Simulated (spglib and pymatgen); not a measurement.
Space group I4/mmm (No. 139); a = b = 3.387 Å, c = 13.247 Å, α = β = γ = 90.00°

| atom | site | symmetry | x | y | z |
|---|---|---|---|---|---|
| Bi | 4e | 4mm | 0.0000 | 0.0000 | 0.3677 |
| Pd | 2a | 4/mmm | 0.0000 | 0.0000 | 0.0000 |

Q: Which lines does a powder of this crystal give with neutron radiation (λ = 1.5401 Å)?

A: Simulated powder pattern, neutron, λ = 1.5401 Å (kinematic, ideal powder, no thermal factors, coherent scattering alone; the 30 strongest lines at most, above 1 %, up to 2θ = 90°):

| 2θ (°) | I/Imax (%) | hkl |
|---|---|---|
| 13.35 | 7.2 | (002) |
| 26.89 | 12 | (004) |
| 27.15 | 12 | (101) |
| 33.30 | 100 | (103) |
| 37.51 | 56 | (110) |
| 39.99 | 3.5 | (112) |
| 40.83 | 5.0 | (006) |
| 43.31 | 36 | (105) |
| 46.76 | 17 | (114) |
| 54.10 | 30 | (200) |
| 55.43 | 13 | (008) |
| 55.57 | 9.4 | (107) |
| 55.99 | 2.0 | (202) |
| 56.64 | 12 | (116) |
| 61.43 | 11 | (204) |
| 61.56 | 5.7 | (211) |
| 65.03 | 65 | (213) |
| 68.86 | 37 | (118) |
| 69.93 | 8.6 | (206) |
| 71.70 | 33 | (215) |
| 80.05 | 17 | (220) |
| 81.15 | 31 | (208) |
| 81.27 | 11 | (217) |
| 81.62 | 1.2 | (222) |
| 85.48 | 30 | (1 0 11) |
| 86.29 | 7.1 | (224) |
| 86.41 | 1.9 | (301) |
| 88.46 | 1.1 | (0 0 12) |
| 89.51 | 22 | (303) |

The structure is the DFT-relaxed one (GGA, GGA+U or r2SCAN) of Materials Project entry mp-570197. (spglib and pymatgen; tolerance 0.01 Å.)
